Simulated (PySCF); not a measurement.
Gas-phase reaction: InH + 2 C3H7 (n-propyl) → InH3 + 6 CH2

Method: PySCF energies plus ideal-gas RRHO corrections (1 bar). † marks an energy on the PBE0/def2-TZVP geometry and frequencies; other levels use their own. MP2 and CCSD(T) freeze the core. Open shells (unrestricted): C3H7 (n-propyl) (multiplicity 2), CH2 (multiplicity 3); the rest are closed-shell singlets. B3LYP is the form with VWN-RPA correlation. In: scalar-relativistic def2 core potential, no spin-orbit coupling. InH, InH3: computed as isolated molecules; such fragments, hydroxides, amides, oligomers or adducts are transient or little studied in the gas. MP2 isn't extrapolated to the basis-set limit. CCSD(T) isn't extrapolated to the basis-set limit.

| level | ΔH°(298 K), kJ |
|---|---|
| B3LYP/def2-TZVP† | 2107 |
| BLYP/def2-TZVP† | ? |
| CCSD(T)/def2-SVP† | 2049 |
| M06-2X/def2-TZVP† | ? |
| MP2/def2-SVP† | 2070 |
| PBE/def2-SVP | 2216 |
| PBE0/def2-QZVP† | ? |

What belongs in the gaps?


- BLYP/def2-TZVP†, ΔH°(298 K), kJ: 2105
- M06-2X/def2-TZVP†, ΔH°(298 K), kJ: 2098
- PBE0/def2-QZVP†, ΔH°(298 K), kJ: 2116
